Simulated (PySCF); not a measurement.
Gas-phase reaction: ZrCl₃OH → ZrOCl₂ + HCl

Energies from PySCF, thermal terms from the rigid-rotor harmonic-oscillator model, ideal gas at 1 bar. † marks an energy on the PBE0/def2-TZVP geometry and frequencies; other levels use their own. MP2 and CCSD(T) freeze the core. All species are closed-shell singlets. B3LYP is the form with VWN-RPA correlation. Zr: scalar-relativistic def2 core potential, no spin-orbit coupling. ZrCl₃OH, ZrOCl₂: computed as isolated molecules; such fragments, hydroxides, amides, oligomers or adducts are transient or little studied in the gas. MP2 isn't extrapolated to the basis-set limit; its ΔH°(298 K) is 283.3 kJ in def2-SVP and 273.1 kJ in def2-TZVPP. CCSD(T) isn't extrapolated to the basis-set limit; its ΔH°(298 K) is 307.3 kJ in def2-SVP and 294.1 kJ in def2-TZVPP. The harmonic model lacks anharmonicity and excited electronic states, which grow with temperature; levels with a mode under 35 cm⁻¹ are left out. Soft modes under 120 cm⁻¹ make the harmonic entropy rough for ZrCl₃OH, ZrOCl₂.

```json
[
 {"level": "B3LYP/def2-TZVP†", "ΔE electronic, kJ": "304", "ΔH°(298 K), kJ": "294", "ΔS°(298 K), J/K": "144", "ΔG°(1600 K), kJ": "79"},
 {"level": "BLYP/def2-TZVP†", "ΔE electronic, kJ": "285", "ΔH°(298 K), kJ": "275", "ΔS°(298 K), J/K": "144", "ΔG°(1600 K), kJ": "60"},
 {"level": "CCSD(T)/def2-TZVPP†", "ΔE electronic, kJ": "304", "ΔH°(298 K), kJ": "294", "ΔS°(298 K), J/K": "144", "ΔG°(1600 K), kJ": "79"},
 {"level": "MP2/def2-SVP†", "ΔE electronic, kJ": "293", "ΔH°(298 K), kJ": "283", "ΔS°(298 K), J/K": "144", "ΔG°(1600 K), kJ": "68"},
 {"level": "PBE/def2-SVP", "ΔE electronic, kJ": "314", "ΔH°(298 K), kJ": "304", "ΔS°(298 K), J/K": "144", "ΔG°(1600 K), kJ": "88"},
 {"level": "r2SCAN/def2-TZVP†", "ΔE electronic, kJ": "317", "ΔH°(298 K), kJ": "307", "ΔS°(298 K), J/K": "144", "ΔG°(1600 K), kJ": "92"}
]
```
ΔH° is lowest at BLYP/def2-TZVP† and highest at r2SCAN/def2-TZVP†. No reference value is set beside these.
